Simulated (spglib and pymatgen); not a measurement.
This cell was written in a non-standard basis with a shifted origin.

```
K2Li3FeO4
1.0
    6.63592    -2.16964   -15.22425
    0.86396    -4.98981    -2.48564
   -3.44791     5.41822    -8.35597
Fe K Li O
4 8 12 16
Cartesian
  4.80044  -3.31550 -21.05719
  0.54780   1.62193 -15.89202
  6.73081  -3.34698 -15.78131
  1.20138   1.22500 -10.32628
 -0.02071   1.53113  -6.19953
  4.95161  -5.09620 -13.51259
  3.76220  -1.23418 -23.68210
  2.51035  -0.77883  -7.76284
  3.84454  -2.01559 -15.08065
  1.31698  -1.48347  -4.68382
  1.58604  -0.45939 -13.26711
  5.42184  -1.34315 -18.34476
 -0.96647   0.88754 -12.88731
  1.34963   2.13450 -19.12724
 -1.21834   2.11154 -10.68879
  2.67960  -0.26460 -17.37436
  6.39083  -4.75281 -17.91657
  4.05107   0.39859 -20.81001
  2.40532  -2.35898 -10.67666
 -0.32121  -0.41146  -8.83764
  3.99860  -3.82807 -17.82196
  2.66864  -1.42896 -19.57484
 -0.06935  -1.63546 -11.03617
  0.43321   2.89766 -13.65356
 -0.13533   1.59197  -8.98476
  3.61648  -2.77353 -12.29325
  5.20781  -4.10971 -19.36304
  2.78571  -2.22502 -17.65152
  0.73186  -4.27199  -3.09654
 -2.58468   3.55000  -7.30083
  1.42836  -0.67015 -10.27245
  2.56253   0.53145 -19.29768
 -2.01632   3.87391 -10.25456
 -0.35677  -1.26989  -7.03947
  1.35301  -0.10771 -15.96946
  3.99523  -1.58586 -20.97975
  3.58834  -3.00208  -9.23020
  2.51699  -3.67226  -6.32952
  0.43304   1.91588 -11.93849
  5.17967  -4.33825 -16.29999
```

**Question.** Find the space group, the conventional cell and the occupied Wyckoff positions.

**Answer.** Monoclinic, point group 2/m, Pearson symbol mP40; the primitive cell holds 40 atoms. Sites, in one of the equivalent choices of origin:

Space group P2₁/c (No. 14); a = 5.6412 Å, b = 8.8961 Å, c = 11.1535 Å, α = 90.00°, β = 111.03°, γ = 90.00°

```
atom  site  symmetry       x       y       z
----  ----  --------  ------  ------  ------
K       4e         1  0.2935  0.9931  0.1384
K       4e         1  0.7204  0.2280  0.1101
Li      4e         1  0.3733  0.5082  0.0710
Li      4e         1  0.0964  0.4659  0.2029
Li      4e         1  0.3822  0.2390  0.2994
Fe      4e         1  0.1017  0.2118  0.4368
O       4e         1  0.2546  0.6772  0.1438
O       4e         1  0.2348  0.3098  0.1198
O       4e         1  0.2180  0.3931  0.3839
O       4e         1  0.2581  0.0496  0.3773
```

The structure is the DFT-relaxed one (GGA, GGA+U or r2SCAN) of Materials Project entry mp-16955. Worked out with spglib and pymatgen to 0.01 Å.
